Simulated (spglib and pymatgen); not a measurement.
**AlH₃O₃: one structure**

This cell was written in a non-standard basis with a shifted origin.

```cif
data_H12Al4O12
_chemical_formula_sum 'Al4 H12 O12'
_space_group_name_H-M_alt 'P 1'
_space_group_IT_number 1
_cell_length_a 10.23387
_cell_length_b 8.88515
_cell_length_c 8.85194
_cell_angle_alpha 131.944
_cell_angle_beta 30.121
_cell_angle_gamma 150.251
loop_
_space_group_symop_operation_xyz
  'x, y, z'
loop_
_atom_site_label
_atom_site_type_symbol
_atom_site_fract_x
_atom_site_fract_y
_atom_site_fract_z
_atom_site_occupancy
Al1 Al 0.27149 0.92959 0.95335 1
Al2 Al 0.76649 0.92459 0.95403 1
Al3 Al 0.27075 0.42891 0.45409 1
Al4 Al 0.76711 0.42527 0.45341 1
H1 H 0.36253 0.98165 0.39402 1
H2 H 0.71677 0.41391 0.97204 1
H3 H 0.24313 0.44027 0.01342 1
H4 H 0.97478 0.30007 0.41601 1
H5 H 0.09069 0.95375 0.91163 1
H6 H 0.00651 0.95971 0.49581 1
H7 H 0.47288 0.46385 0.58169 1
H8 H 0.53737 0.90043 0.40567 1
H9 H 0.75341 0.87253 0.43540 1
H10 H 0.72882 0.55411 0.82575 1
H11 H 0.89936 0.39033 0.99143 1
H12 H 0.44127 0.89447 0.00177 1
O1 O 0.17753 0.79769 0.16589 1
O2 O 0.72250 0.70429 0.33779 1
O3 O 0.19460 0.52907 0.19047 1
O4 O 0.05811 0.53619 0.84065 1
O5 O 0.33991 0.31799 0.70669 1
O6 O 0.84585 0.68403 0.70075 1
O7 O 0.66810 0.14989 0.21697 1
O8 O 0.93633 0.05649 0.66561 1
O9 O 0.36011 0.05621 0.74183 1
O10 O 0.49064 0.32511 0.06965 1
O11 O 0.60187 0.79797 0.24155 1
O12 O 0.83197 0.17015 0.56679 1
```

Task: What is the symmetry of this crystal? Give space group, standard cell and sites.

Result: Orthorhombic, point group 222, Pearson symbol oP28; the primitive cell holds 28 atoms. Sites, in one of the equivalent choices of origin:

Space group P2₁2₁2₁ (No. 19); a = 5.0780 Å, b = 5.1357 Å, c = 7.2505 Å, α = β = γ = 90.00°

```tsv
atom	site	symmetry	x	y	z
Al	4a	1	0.2478	0.0000	0.4997
H	4a	1	0.0296	0.2049	0.7530
H	4a	1	0.0819	0.3328	0.2951
H	4a	1	0.2161	0.4610	0.0207
O	4a	1	0.0739	0.3200	0.4330
O	4a	1	0.0876	0.3237	0.0604
O	4a	1	0.1293	0.0380	0.7501
```

Coordinates from mp-985293 of the Materials Project (computed, not measured). By spglib and pymatgen, symprec 0.01 Å.
